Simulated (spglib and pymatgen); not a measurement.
Space group C2/m (No. 12); a = 21.2835 Å, b = 4.1121 Å, c = 4.4848 Å, α = γ = 90.00°, β = 92.22°

| atom | site | symmetry | x | y | z |
|---|---|---|---|---|---|
| La | 4i | m | 0.3042 | 0.0000 | 0.2663 |
| I | 4i | m | 0.0854 | 0.0000 | 0.1250 |
| O | 4i | m | 0.0968 | 0.5000 | 0.0554 |
| O | 4i | m | 0.1225 | 0.0000 | 0.5165 |
| O | 4i | m | 0.2441 | 0.5000 | 0.2430 |

Problem. Which lines does a powder of this crystal give with Fe Kα radiation (λ = 1.93735 Å)?

Solution. Simulated powder pattern, Fe Kα, λ = 1.93735 Å (kinematic, ideal powder, no thermal factors, no anomalous dispersion; the 30 strongest lines at most, above 1 %, up to 2θ = 90°):

```csv
2θ (°),d (Å),I/Imax (%),hkl
10.45,10.634,54,(200)
20.99,5.317,11,(400)
24.97,4.481,14,(001)
27.77,4.037,14,(110)
31.61,3.557,29,(310)
31.72,3.545,14,(600)
32.19,3.494,34,(-4 0 1)
33.48,3.363,75,(401)
37.54,3.011,73,(-1 1 1)
37.82,2.989,15,(111)
38.25,2.956,100,(510)
39.97,2.834,40,(-6 0 1)
42.74,2.658,12,(800)
51.99,2.210,25,(-2 0 2)
54.19,2.127,14,(10 0 0)
54.44,2.118,14,(711)
56.22,2.056,26,(020)
61.76,1.887,25,(-9 1 1)
62.05,1.880,27,(312)
63.53,1.840,20,(911)
64.74,1.809,13,(-5 1 2)
66.28,1.772,8.9,(-4 2 1)
67.04,1.754,22,(421)
70.35,1.682,9.8,(802)
70.53,1.678,8.1,(-7 1 2)
71.19,1.664,15,(-6 2 1)
71.92,1.650,8.4,(-11 1 1)
79.17,1.520,9.6,(13 1 0)
80.11,1.505,14,(-2 2 2)
81.89,1.478,8.9,(10 2 0)
```

Structure: Materials Project mp-1080184, relaxed with DFT. By spglib and pymatgen, symprec 0.01 Å.
